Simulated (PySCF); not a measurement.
Gas-phase reaction: 2 ZrO2 + 4 Cl ⇌ 2 ZrOCl2 + O2

Energies from PySCF, thermal terms from the rigid-rotor harmonic-oscillator model, ideal gas at 1 bar. S°(298 K) at PBE0/def2-TZVP differs from the NASA 1993 table for ZrO2 (-6 J/mol/K); whether the harmonic model or the table's entry is off was not settled. † marks an energy on the PBE0/def2-TZVP geometry and frequencies. CCSD(T) freezes the core. Open shells (unrestricted): Cl (multiplicity 2, electronic degeneracy 6), O2 (multiplicity 3); the rest are closed-shell singlets. Spin-orbit splitting is ignored; it lowers the true energy and changes the entropy of Cl. Zr: scalar-relativistic def2 core potential, no spin-orbit coupling. ZrOCl2: computed as isolated molecules; such fragments, hydroxides, amides, oligomers or adducts are transient or little studied in the gas. CCSD(T) isn't extrapolated to the basis-set limit; its ΔH°(298 K) is -1123.2 kJ in def2-SVP and -1150.6 kJ in def2-TZVPP. The harmonic model lacks anharmonicity and excited electronic states, which grow with temperature; levels with a mode under 35 cm⁻¹ are left out. Soft modes under 120 cm⁻¹ make the harmonic entropy rough for ZrOCl2. Warning, large T1 diagnostic: ZrO2 (CCSD(T)/def2-TZVPP†).

```csv
level,"ΔE electronic, kJ","ΔH°(298 K), kJ","ΔS°(298 K), J/K","ΔG°(600 K), kJ"
BLYP/def2-TZVP†,-1103,-1098,-322,-905
CCSD(T)/def2-TZVPP†,-1156,-1151,-322,-958
PBE/def2-TZVP†,-1181,-1175,-322,-982
PBE0/def2-SVP†,-1240,-1235,-322,-1042
r2SCAN/def2-TZVP†,-1213,-1207,-322,-1014
LDA/def2-TZVP†,-1322,-1316,-322,-1123
```
ΔH° is lowest at LDA/def2-TZVP† and highest at BLYP/def2-TZVP†. No reference value is set beside these.
